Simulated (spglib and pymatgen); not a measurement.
# Ca(BeGe)2 structure problem

```yaml
crystal:
  lattice:
    - [4.02963, 0.00000, 0.00000]
    - [0.00000, 4.02963, 0.00000]
    - [0.00000, 0.00000, 9.88659]
  atoms:
    - { symbol: Ca, position: [0.50000, 0.00000, 0.74568] }
    - { symbol: Ca, position: [0.00000, 0.50000, 0.25432] }
    - { symbol: Be, position: [0.00000, 0.50000, 0.86466] }
    - { symbol: Be, position: [0.50000, 0.00000, 0.13534] }
    - { symbol: Be, position: [0.50000, 0.50000, 0.50000] }
    - { symbol: Be, position: [0.00000, 0.00000, 0.50000] }
    - { symbol: Ge, position: [0.50000, 0.50000, 0.00000] }
    - { symbol: Ge, position: [0.00000, 0.00000, 0.00000] }
    - { symbol: Ge, position: [0.50000, 0.00000, 0.36766] }
    - { symbol: Ge, position: [0.00000, 0.50000, 0.63234] }
```

Task: Write the same structure as an XYZ file.

Result: 
```xyz
10
Lattice="4.0296 0.0000 0.0000 0.0000 4.0296 0.0000 0.0000 0.0000 9.8866" Properties=species:S:1:pos:R:3 pbc="T T T"
Ca     2.0148     0.0000     7.3722
Ca     0.0000     2.0148     2.5144
Be     0.0000     2.0148     8.5485
Be     2.0148     0.0000     1.3381
Be     2.0148     2.0148     4.9433
Be     0.0000     0.0000     4.9433
Ge     2.0148     2.0148     0.0000
Ge     0.0000     0.0000     0.0000
Ge     2.0148     0.0000     3.6349
Ge     0.0000     2.0148     6.2517
```

Coordinates from mp-31209 of the Materials Project (computed, not measured). Worked out with spglib and pymatgen to 0.01 Å.
